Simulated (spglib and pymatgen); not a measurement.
Simulated powder pattern, Fe Kα, λ = 1.93735 Å (kinematic, ideal powder, no thermal factors, no anomalous dispersion; the 14 strongest lines at most, above 1 %, up to 2θ = 90°):

```tsv
2θ (°)	I/Imax (%)
34.76	61
34.92	60
40.37	51
40.49	100
58.38	17
58.51	70
58.81	17
69.80	9.5
69.87	19
69.90	9.5
70.16	19
73.37	18
73.75	18
87.58	12
```

**Question.** To which candidate does the pattern belong?
(A) Sm3TmS4, Pmmm (No. 47), a = 3.9458 Å, b = 5.6147 Å, c = 7.9447 Å, α = β = γ = 90.00°
(B) LiSmS2, I4₁/amd, origin choice 1 (No. 141), a = b = 5.5471 Å, c = 11.2894 Å, α = β = γ = 90.00°
(C) Tm3InS6, P2₁2₁2 (No. 18), a = 13.2591 Å, b = 16.4996 Å, c = 3.8228 Å, α = β = γ = 90.00°

**Answer.** A, Sm3TmS4, Pmmm (No. 47), a = 3.9458 Å, b = 5.6147 Å, c = 7.9447 Å, α = β = γ = 90.00°

Other candidates: LiSmS2, DFT-relaxed, Materials Project mp-34477; Tm3InS6, DFT-relaxed, Materials Project mp-1203475.

Structure: Materials Project mp-1219179, relaxed with DFT. By spglib and pymatgen, symprec 0.01 Å.
